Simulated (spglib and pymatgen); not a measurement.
Data:

```xyz
38
Lattice="9.7917 5.6532 2.7118 -9.7917 5.6532 2.7118 0.0000 -11.3065 2.7118" Properties=species:S:1:pos:R:3 pbc="T T T"
La    -7.4995    -1.7889     3.7732
La     5.2990    -5.6003     3.7732
La     2.2005     7.3892     3.7732
La    -2.2005    -3.9173     2.4173
La    -2.2922     3.8643     2.4173
La     4.4927     0.0530     2.4173
La     0.0000     0.0000     0.0129
La     0.0000     0.0000     4.0807
Ge    -5.9999    -5.8731     4.1790
Ge     8.0862    -2.2595     4.1790
Ge    -2.0863     8.1326     4.1790
Ge     2.0863    -3.1739     2.8231
Ge    -3.7918    -0.2199     2.8231
Ge     1.7055     3.3938     2.8231
S     -1.8405    -1.0266     2.0427
S      1.8093    -1.0807     2.0427
S      0.0312     2.1072     2.0427
S     -0.0312     2.1072     6.1104
S      1.8405    -1.0266     6.1104
S     -1.8093    -1.0807     6.1104
S      5.3120    -0.0375     5.2959
S     -2.6235     4.6191     5.2959
S     -2.6885    -4.5816     5.2959
S     -7.1032     1.0717     3.9399
S      4.4797     5.6157     3.9399
S      2.6235    -6.6874     3.9399
S     -6.6938    -4.2004     5.4353
S      6.9845    -3.6968     5.4353
S     -0.2907     7.8972     5.4353
S      0.2907    -3.4093     4.0794
S     -3.0979     1.4529     4.0794
S      2.8072     1.9564     4.0794
S     -5.2210     3.8209     2.7506
S     -0.6984    -6.4320     2.7506
S      5.9195     2.6111     2.7506
S      3.8722    -3.0421     4.1065
S     -4.5707    -1.8324     4.1065
S      0.6984     4.8745     4.1065
```

Problem. Reduce this cell to its standard setting and name the space group.

Solution. Trigonal, point group 3m, Pearson symbol hR38; the primitive cell holds 38 atoms. Sites, in one of the equivalent choices of origin:

Space group R3c, hexagonal axes (No. 161); a = b = 19.583 Å, c = 8.135 Å, α = β = 90.00°, γ = 120.00°

```
atom  site  symmetry       x       y       z
----  ----  --------  ------  ------  ------
La     18b         1  0.2310  0.0031  0.2971
La      6a        3.  0.0000  0.0000  0.0016
Ge     18b         1  0.1871  0.2001  0.3470
S      18b         1  0.0637  0.1242  0.2511
S      18b         1  0.2701  0.2724  0.1510
S      18b         1  0.2010  0.0857  0.0014
S      18b         1  0.1080  0.2874  0.0048
```

Coordinates from mp-650031 of the Materials Project (computed, not measured). Worked out with spglib and pymatgen to 0.01 Å.
